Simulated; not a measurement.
# YPO4 (I4_1/amd): a many-body input that goes wrong, and its mend

Aim: the lowest exciton of YPO4 (I4_1/amd). The first input has a fault.

Program: an electronic-structure code. Level of theory: Bethe-Salpeter equation with static RPA screening on r2SCAN, plane waves, PAW; PAW set soft_1. Results are calculated unless marked as measured.

The database entry behind the starting cell differs from later determinations by our own check (impure mineral, about 0.2 % long), so it need not match the best structure at ambient conditions.

## (1) The starting structure

Symmetry: I4_1/amd, No. 141, tetragonal system. The conventional cell has a = 6.895 Å, b = 6.895 Å, c = 6.028 Å, α = 90.00°, β = 90.00°, γ = 90.00°. Nearest to Y lie 8 O at 2.31 to 2.38 Å. Nearest to P lie 4 O at 1.54 Å. O has 1 P at 1.54 Å and 2 Y at 2.31 to 2.38 Å nearest. Farther neighbours and most contacts between anions are not listed.

Structure file:

```
Y P O
1.0
    -3.44735    3.44735    3.01380
     3.44735   -3.44735    3.01380
     3.44735    3.44735   -3.01380
Y P O
2 2 8
Direct
  0.75000 0.25000 0.50000
  0.00000 0.00000 0.00000
  0.50000 0.50000 0.00000
  0.25000 0.75000 0.50000
  0.16610 0.34080 0.82530
  0.09080 0.76550 0.67470
  0.51550 0.34080 0.17470
  0.09080 0.41610 0.32530
  0.58390 0.90920 0.67470
  0.65920 0.83390 0.17470
  0.23450 0.90920 0.32530
  0.65920 0.48450 0.82530
```

The cell and positions come from the Crystallography Open Database and are kept as given unless a step says otherwise.

## (2) First try

The input, input.yaml:

```yaml
crystal:
  lattice:
    - [-3.44735, 3.44735, 3.0138]
    - [3.44735, -3.44735, 3.0138]
    - [3.44735, 3.44735, -3.0138]
  atoms:
    - { symbol: "Y", position: [0.75, 0.25, 0.5] }
    - { symbol: "Y", position: [0.0, 0.0, 0.0] }
    - { symbol: P, position: [0.5, 0.5, 0.0] }
    - { symbol: P, position: [0.25, 0.75, 0.5] }
    - { symbol: O, position: [0.1661, 0.3408, 0.8253] }
    - { symbol: O, position: [0.0908, 0.7655, 0.6747] }
    - { symbol: O, position: [0.5155, 0.3408, 0.1747] }
    - { symbol: O, position: [0.0908, 0.4161, 0.3253] }
    - { symbol: O, position: [0.5839, 0.9092, 0.6747] }
    - { symbol: O, position: [0.6592, 0.8339, 0.1747] }
    - { symbol: O, position: [0.2345, 0.9092, 0.3253] }
    - { symbol: O, position: [0.6592, 0.4845, 0.8253] }
kpoints:
  mp_grid: { grid: [2, 2, 2] }
hamiltonian:
  xc: r2scan
  pseudopotentials: { kind: paw, paw: { folder: soft_1 } }
scf:
  occupations: { method: fixed }
gw:
  n_empty_bands: 151
  ecut_chi: 60
  qp_bands: [v4, c4]
  qp_kpoints: []
  bse: { transition_bands: [v2, c2], scissors: -7.8 }
```

Launch:

```console
$ dft run input.yaml --threads 24 --pin off --max-ram 110592MiB --backend cuda --events-out ev --progress --plain --runs-dir out --devices 1 --max-vram 157GiB
```

Numbers of over 12 decimals in the logs are rounded to 6 here.

The program printed:

```text
GPUs: using 1 of 1 available (devices: 1).
Engine: dft, aarch64-unknown-linux-gnu
Pseudopotentials: kind: paw
Pseudopotential: Y, paw, valence charge 11, recommended cutoff 500 eV (meta_gga), soft_1/Y.paw
Pseudopotential: P, paw, valence charge 5, recommended cutoff 500 eV (meta_gga), soft_1/P.paw
Pseudopotential: O, paw, valence charge 6, recommended cutoff 500 eV (meta_gga), soft_1/O.paw
Functional definition: r2SCAN
  parameter k0 = 0.174
  parameter k1 = 0.065
  parameter a1 = 4.9479
  exchange = r2scan_x(k0 = k0, k1 = k1, a1 = a1)
  correlation = r2scan_c
device memory: the entry about to start is reckoned to put 3.9 GiB on a device that reports 182.5 GiB free (of which the cap on the GPU budget leaves the run 157.0 GiB)
GPU FFT provider: cuFFT
GPU libraries: cuBLAS 13.8.1, cuFFT 12.4.0, cuSOLVER 12.3.2
GPU matrix products: emulated (plane waves: as basis.precision tells), large ones in fixed point in workspaces of 1.00 GiB
Crystal: 12 atoms, lattice volume = 143.267 Å³
Basis set: ecut = 500 eV, 3683 PW (Γ), exchange–correlation on 180×180×180 points (64 copies of the dense FFT grid, shifted against one another)
Bands: 52, of which v1, the nominal top of the filled ones, is band 40 counted from 1 (39 counted from 0)
Symmetry: 16 space group operations
Space group: I41/amd (ITA 141), of the structure as read, at distance tolerance 5.2e-5 Å
k-points: 4 of 8
Non-local potential: Y, projectors of the file, l = 0: 3, l = 1: 2, l = 2: 2, l = 3: 1
Non-local potential: P, projectors of the file, l = 0: 2, l = 1: 2, l = 2: 1
Non-local potential: O, projectors of the file, l = 0: 2, l = 1: 2, l = 2: 1
PAW form: soft (Blöchl's): semilocal exchange-correlation on the pseudo side does not see the compensation charge
PAW frozen core: Y, regenerated for the run's functional (the file was generated under x = pbe(κ = 0.804, μ = 0.219515), c = pbe(β = 0.066725))
PAW frozen core: P, regenerated for the run's functional (the file was generated under x = pbe(κ = 0.804, μ = 0.219515), c = pbe(β = 0.066725))
PAW frozen core: O, regenerated for the run's functional (the file was generated under x = pbe(κ = 0.804, μ = 0.219515), c = pbe(β = 0.066725))
PAW one-centre angular grid: Y, 590 points (default); XC on 160 Gauss nodes
PAW one-centre angular grid: P, 302 points (default); XC on 160 Gauss nodes
PAW one-centre angular grid: O, 302 points (default); XC on 160 Gauss nodes
Initial density: superposition of atomic densities (chi_scale 0.1, normalization cell, long waves kept (reshape's long-wave potential 0.02 eV rms))
Initial wavefunctions: pseudopotential atomic-orbital guess
GPU buffer pool allocated for 91125 grid points (all kernels)
GPU transforms: local potential and band sums: pruned to the plane-wave sphere, on 45×45×45
[...]
SCF iter   3: F=—  HF=-13805.322688 eV  |F-HF|=—  |Δ(HF+E_count)|=   4.53e-2  Δρ=1.54e-2  dr2=3.20e-1  dr2_τ=3.12e-2  ethr=2.94e-3  ⟨swp⟩=3.2  Hψ=302  notcnv=0  defer=40
SCF iter   4: F=—  HF=-13805.330113 eV  |F-HF|=—  |Δ(HF+E_count)|=   7.43e-3  Δρ=4.15e-3  dr2=2.00e-2  dr2_τ=2.20e-3  ethr=4.00e-4  ⟨swp⟩=3.5  Hψ=362  notcnv=0  defer=40
SCF iter   5: F=—  HF=-13805.333401 eV  |F-HF|=—  |Δ(HF+E_count)|=   3.29e-3  Δρ=6.68e-4  dr2=5.75e-4  dr2_τ=8.60e-5  ethr=2.50e-5  ⟨swp⟩=3.0  Hψ=327  notcnv=0  defer=40
SCF iter   6: F=—  HF=-13805.333722 eV  |F-HF|=—  |Δ(HF+E_count)|=   3.20e-4  Δρ=1.28e-4  dr2=1.74e-5  dr2_τ=2.37e-6  ethr=7.19e-7  ⟨swp⟩=2.0  Hψ=309  notcnv=0  defer=40
SCF iter   7: F=—  HF=-13805.333731 eV  |F-HF|=—  |Δ(HF+E_count)|=   9.04e-6  Δρ=2.00e-5  dr2=5.13e-7  dr2_τ=4.42e-8  ethr=2.17e-8  ⟨swp⟩=2.0  Hψ=309  notcnv=0  defer=40
SCF iter   8: F=-13805.333731 eV  HF=-13805.333731 eV  |F-HF|=9.93e-9  |Δ(HF+E_count)|=   3.32e-7  Δρ=3.86e-6  dr2=2.55e-8  dr2_τ=2.79e-9  ethr=1.25e-10  ⟨swp⟩=15.2  Hψ=1127  notcnv=0
SCF 1 converged in 8 iterations: F = -13805.333731 eV  dr2 = 2.55e-8
[...]
device memory: the entry about to start is reckoned to put 4.8 GiB (of the 4.9 GiB reckoned in all, the device holds 0.1 GiB already) on a device that reports 182.5 GiB free (of which the cap on the GPU budget leaves the run 156.9 GiB)
NSCF: frozen V_eff on 4 k-points
[...]
WARN: gw: not made: G₀W₀ refused: gw.bse.scissors = -7.8 eV closes the least direct gap, 6.819437 eV on the levels of the self-consistent loop at fractional k = (0.000000, 0.000000, 0.000000) (k-index 0, counted from 0). Give a shift above -6.818869 eV, or none. The gap that is left must also exceed the exciton binding energy, and this is tested only in the Bethe–Salpeter solve. The run goes on to what it still can, and will not end as completed
SCF converged after 8 iterations
Free energy (F): -13805.333731 eV
Harris-Foulkes:  -13805.333731 eV  (|F-HF|=9.93e-9)
Internal energy: -13805.333731 eV  (E = F + TS)
E sigma→0 (E₀):  -13805.333731 eV
Fermi energy:    6.339074 eV
--- Per-component energies (eV) ---
  E_band       = -359.000322
  E_kinetic    = 2169.454328
  E_local      = -4210.564175  (includes V_loc(G=0)·N_el)
  E_nonlocal   = 520.745053
  E_hartree    = 1476.022910
  E_xc         = -1066.940747
  E_vxc        = -1432.557862  (∫ρ·V_xc dr)
  E_paw        = -8115.406698  (= ΣΔE_a)
  E_vpaw       = -444.678596  (= ΣTr[D̂ρ^β])
  E_aug_tail   = 0.002156  (compensation charges beyond the density's cutoff)
  E_vtau       = 86.552140  (kinetic-family band-sum trace: ∫τ·v_τ [+ j·A + Jᵃ·Aᵃ] dr)
  E_ewald      = -4577.901437
  E_core_change = -0.745119  (= ΣΔE_core)
  E_smearing   = -0.000000  (= −TS)
  E_closure    = -0.000000  (closes the sum)
  Σ components = -13805.333731   (vs F -13805.333731, Δ=0.00e0)
--- Band table (eV) ---
  k-point 0: bands = [... 36 lower, 5.8228, 5.8412, 5.8412, 6.3391, 13.1585, 13.2361, 13.9827, 14.3811, ... 8 higher]
  k-point 1: bands = [... 36 lower, 5.5953, 5.5953, 5.8754, 5.8754, 13.0349, 13.0349, 14.1241, 14.1241, ... 8 higher]
  k-point 2: bands = [... 36 lower, 5.5165, 5.5607, 6.1373, 6.1999, 13.3080, 13.4875, 14.0465, 14.1765, ... 8 higher]
  k-point 3: bands = [... 36 lower, 5.3256, 5.3256, 5.6579, 5.6579, 13.7323, 13.7323, 14.3487, 14.3487, ... 8 higher]
```

Elapsed: 1.6 s, on 1 × NVIDIA GB200 with 24 threads of Arm Neoverse V2, shared host; peak memory 1.1 GiB.

Reading the cycles: dr2 is the Hartree energy of the density residual (eV), the measure of convergence; HF is the Harris–Foulkes estimate of the energy, which meets the free energy F at convergence.

**What went wrong?**

The self-consistent loop converged; the step after it was not made. The program's words: G₀W₀ refused: gw.bse.scissors = -7.8 eV closes the least direct gap, 6.819437 eV on the levels of the self-consistent loop at fractional k = (0.000000, 0.000000, 0.000000) (k-index 0, counted from 0). Give a shift above -6.818869 eV, or none. The gap that is left must also exceed the exciton binding energy, and this is tested only in the Bethe–Salpeter solve

The fault: negative scissors that close the gap. A shift more negative than minus the least direct gap leaves transitions of zero or negative energy.

## (3) A better input

Light makes an electron and a hole together. The Bethe-Salpeter equation adds their screened attraction and their exchange, in a window of bands around the gap. The screening is rebuilt for this mesh, statically, with 232 empty bands and 150 eV, which need not match the G0W0 run that gave the shift.

input.yaml: that of step 2 with these lines changed.

```diff
@@ -19,3 +19,3 @@
 kpoints:
-  mp_grid: { grid: [2, 2, 2] }
+  mp_grid: { grid: [4, 4, 4] }
 hamiltonian:
@@ -26,6 +26,14 @@
 gw:
-  n_empty_bands: 151
-  ecut_chi: 60
-  qp_bands: [v4, c4]
+  n_empty_bands: 232
+  ecut_chi: 150
+  qp_bands: [v1, c1]
   qp_kpoints: []
-  bse: { transition_bands: [v2, c2], scissors: -7.8 }
+  bse:
+    transition_bands: [v17, c8]
+    qp_source: scissors
+    spin: both
+    broadening: 0.15
+    e_max: 15
+    de: 0.1
+    n_excitons: 12
+    scissors: 2.252
```

The program printed:

```text
GPUs: using 1 of 1 available (devices: 1).
[...]
GPU FFT provider: cuFFT
GPU libraries: cuBLAS 13.8.1, cuFFT 12.4.0, cuSOLVER 12.3.2
[...]
Crystal: 12 atoms, lattice volume = 143.267 Å³
Basis set: ecut = 500 eV, 3683 PW (Γ), exchange–correlation on 180×180×180 points (64 copies of the dense FFT grid, shifted against one another)
Bands: 52, of which v1, the nominal top of the filled ones, is band 40 counted from 1 (39 counted from 0)
[... 1 set-up line left out ...]
[...]
k-points: 13 of 64
[...]
GPU buffer pool allocated for 91125 grid points (all kernels)
[...]
SCF iter   1: F=—  HF=-13808.523578 eV  |F-HF|=—  |Δ(HF+E_count)|=         —  Δρ=9.38e-2  dr2=1.55e1  dr2_τ=1.68e0  ethr=3.10e-3  ⟨swp⟩=4.7  Hψ=2609  notcnv=0  defer=123
[...]
no quasiparticle row is asked (gw.qp_kpoints: []): no self-energy is formed
--- BSE, the full Hamiltonian: transition bands 24..48 (1-based), QP source scissors Δ = 2.2520 eV, η = 0.1500 eV ---
  direct gap over the transition bands E_g = 9.0638 eV
  independent-particle ε₂ (isotropic): the first peak in photon energy that reaches 0.5 of the largest value on the photon grid stands at 10.9000 eV
  singlet: D = 8800 transitions (at most N_k N_v N_c = 64·18·8), matrices of 77.44 MB by symmetry, their asymmetry as assembled 6.61e-14
    solver: dense (8800 poles)
    ε₂ (isotropic): the first peak in photon energy that reaches 0.5 of the largest value on the photon grid stands at 8.0000 eV
    lowest excitons Ω (binding E_g − Ω): Ω1 = 7.8581 eV (1.2056 eV) Ω2 = 7.9181 eV (1.1456 eV) Ω3 = 7.9181 eV (1.1456 eV)
  triplet (exchange-off; dark — its exciton energies are the physical product): D = 8800 transitions (at most N_k N_v N_c = 64·18·8), matrices of 77.44 MB by symmetry, their asymmetry as assembled 6.61e-14
    solver: dense (8800 poles)
[...]
[key lines of the parts left out:]
SCF converged after 8 iterations
Free energy (F): -13805.349669 eV
Fermi energy:    6.336099 eV
```

It took 7.3 s on 1 × NVIDIA GB200 with 24 threads; peak memory 3.1 GiB; 59 s of CPU time.

Numbers from this step:

```yaml
rpa_eps_infinity_on_this_mesh_eigenvalues: 2.802, 2.802, 3.132
lowest_singlet_exciton: 7.858 eV
binding_of_the_lowest_state_below_the_direct_gap: 1.206 eV
first_strong_exciton_over_a_fiftieth_of_the_strongest_listed: 7.995 eV
direct_gap_of_the_transition_levels: 9.064 eV
transitions_in_the_window: 8800
lowest_triplet_exciton: 7.711 eV
triplet_binding: 1.353 eV
```

The binding is 1.8 times the screened Coulomb term of one mesh cell (0.67 eV), so it is not shown settled.

The lowest singlet stands at 7.858 eV, 1.206 eV under the least direct gap on its mesh.

## (4) What came out

```json
{"first try": "the many-body step was refused after 1.6 s", "better run": "lowest singlet 7.86 eV (4×4×4 mesh, bands v17 to c8, scissors 2.252 eV, screening to 150 eV, broadening 0.15 eV)"}
```

**Reading.** With a shift of +2.25 eV, taken from G0W0, the step runs. The lowest singlet lies at 7.858 eV, 1.206 eV below the direct gap of 9.064 eV; it is dark (under 2 % of the strongest listed), and the first strong state is at 7.995 eV. The many-body steps are scalar-relativistic: spin-orbit coupling is not in them.

[Paths, hosts, dates, memory and timing lines, banners, echoed tables and standing remarks are left out of the program output.]

[Logs are printed without paths, hosts, clocks, repeated set-up lines and the standing remarks that a program may print on its own settings, such as how far it seeks lower states.]

[Runs of the session that timed out or met a known fault of the program may be left out.]

[Cells called generated may have been cut or substituted from an entry of the Crystallography Open Database or the Materials Project.]

[Hosts, paths, dates, database ids (printed as entryN), source tags and the programs' standing remarks are cut or masked in the printed files.]
